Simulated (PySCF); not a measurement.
Gas-phase reaction: SiF₄ + SiH₄ → 2 Si + 4 HF

Energies from PySCF, thermal terms from the rigid-rotor harmonic-oscillator model, ideal gas at 1 bar. 'Table' is the NASA 1993 thermochemical table (part measured, part estimated). † marks an energy on the PBE0/def2-TZVP geometry and frequencies; other levels use their own. CCSD(T) freezes the core. 6-31G* has spherical d functions here. Open shells (unrestricted): Si (multiplicity 3, electronic degeneracy 9); the rest are closed-shell singlets. Spin-orbit splitting is ignored; it lowers the true energy and changes the entropy of Si. CCSD(T) isn't extrapolated to the basis-set limit; its ΔH°(298 K) is 1283.8 kJ in def2-SVP and 1359.6 kJ in def2-TZVPP. The harmonic model lacks anharmonicity and excited electronic states, which grow with temperature; levels with a mode under 35 cm⁻¹ are left out.

```csv
level,"ΔH°(298 K), kJ",minus table,"ΔG°(2500 K), kJ"
table,1390.5,-,32.6
BLYP/def2-TZVP†,1355.6,-34.9,4.0
CCSD(T)/def2-SVP†,1283.8,-106.7,-67.9
HF/6-31G*,1315.0,-75.5,-55.8
PBE/def2-TZVP†,1369.0,-21.5,17.3
PBE0/def2-QZVP†,1367.3,-23.2,15.7
PBE0/def2-TZVP,1387.5,-3.0,35.8
ωB97X-V/def2-TZVP†,1459.6,69.1,107.9
```
